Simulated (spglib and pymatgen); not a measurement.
**Dy(CuGe)2 in I4/mmm**

Space group I4/mmm (No. 139); a = b = 4.018 Å, c = 10.261 Å, α = β = γ = 90.00°

| atom | site | symmetry | x | y | z |
|---|---|---|---|---|---|
| Dy | 2a | 4/mmm | 0.0000 | 0.0000 | 0.0000 |
| Cu | 4d | -4m2 | 0.0000 | 0.5000 | 0.2500 |
| Ge | 4e | 4mm | 0.0000 | 0.0000 | 0.3809 |

All Cu atoms are moved by 0.15 Å along [100], the rest is kept.

Question: What space group results, and how do the sites split?

Answer: Orthorhombic, point group mm2 (order 4, from 16), Pearson symbol oI10. Sites in one of the equivalent settings:

Space group Imm2 (No. 44); a = c = 4.018 Å, b = 10.261 Å, α = β = γ = 90.00°

```tsv
atom	site	symmetry	x	y	z
Dy	2a	mm2	0.0000	0.0000	0.0000
Cu	4d	m..	0.0000	0.2500	0.4627
Ge	4d	m..	0.0000	0.3809	0.0000
```

Coordinates from mp-22066 of the Materials Project (computed, not measured). By spglib and pymatgen, symprec 0.01 Å.
